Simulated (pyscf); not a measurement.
Optimised with ωB97X-D3(BJ)/def2-SVP in PySCF.

### Question
How much does it cost (ΔH, 298 K, ωB97M-D3(BJ)/def2-TZVP) to split F–SiH₂–O–SiH₂–Cl at its O–Si bond into F–SiH₂• + •O–SiH₂–Cl?

### Answer
O–Si to F–SiH₂• + •O–SiH₂–Cl: 136.8 kcal/mol. The 7 functionals that were run give +126.2 (PBE) to +138.6 kcal/mol (M06-2X). •O–SiH₂–Cl lies 26.1 kcal/mol over its isomer HO–SiH•–Cl, and others may lie lower still (electronic energy, ωB97M-D3(BJ)).
